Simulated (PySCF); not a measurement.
Computed shifts of a molecule C2H5BF2O, PBE/pcSseg-1 run with PySCF, GIAO, gas phase, equivalent atoms averaged, in ppm (number of nuclei): ¹³C: 67.3 (1), 65.2 (1). ¹⁹F: -85.1 (1), -98.9 (1). ¹H: 3.61 (3), 3.52 (2). References: ¹³C against TMS (σ = 182.0 ppm); ¹⁷O against H2O (σ = 334.3 ppm); ¹¹B against BF3 (σ = 83.9 ppm); ¹⁹F against CFCl3 (σ = 133.6 ppm); ¹H against TMS (σ = 31.49 ppm), references at their B3LYP-D3(BJ)/def2-TZVP geometries, non-relativistic. The structure is a stationary point at r2SCAN-D4/def2-SVP. The values are those of a single conformer.

Q: Which structure fits?
A) COCB(F)F
B) COB(F)CF
C) C[C@H](O)B(F)F
D) CCOB(F)F

A: A, COCB(F)F
